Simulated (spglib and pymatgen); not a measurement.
PdSeO₃: one structure

Space group C2/m (No. 12); a = 6.950 Å, b = 7.033 Å, c = 7.047 Å, α = γ = 90.00°, β = 118.27°

```
atom  site  symmetry       x       y       z
----  ----  --------  ------  ------  ------
Pd      4e        -1  0.2500  0.2500  0.0000
Se      4i         m  0.3340  0.0000  0.6471
O       8j         1  0.2647  0.3057  0.2865
O       4i         m  0.3910  0.0000  0.1345
```

Task: Which reflections appear in the electron diffraction pattern down [210]?

Result: one of each Friedel pair, out to 0.97 1/Å (kinematic intensities, thin crystal, no double diffraction; above 0.5 % of the strongest):

| hkl | g (1/Å) | d (Å) | I (%) |
|---|---|---|---|
| 001 | 0.161 | 6.206 | 17 |
| 002 | 0.322 | 3.103 | 2.9 |
| 003 | 0.483 | 2.069 | 100 |
| 2 -4 -1 | 0.637 | 1.569 | 3.4 |
| 004 | 0.644 | 1.552 | 3.6 |
| 2 -4 0 | 0.656 | 1.525 | 34 |
| 2 -4 -2 | 0.659 | 1.517 | 49 |
| 2 -4 1 | 0.711 | 1.406 | 15 |
| 2 -4 -3 | 0.717 | 1.394 | 26 |
| 2 -4 -4 | 0.804 | 1.244 | 2.0 |
| 005 | 0.806 | 1.241 | 2.4 |
| 2 -4 3 | 0.902 | 1.109 | 19 |
| 2 -4 -5 | 0.911 | 1.098 | 16 |
| 006 | 0.967 | 1.034 | 16 |

Coordinates from mp-546684 of the Materials Project (computed, not measured). Worked out with spglib and pymatgen to 0.01 Å.
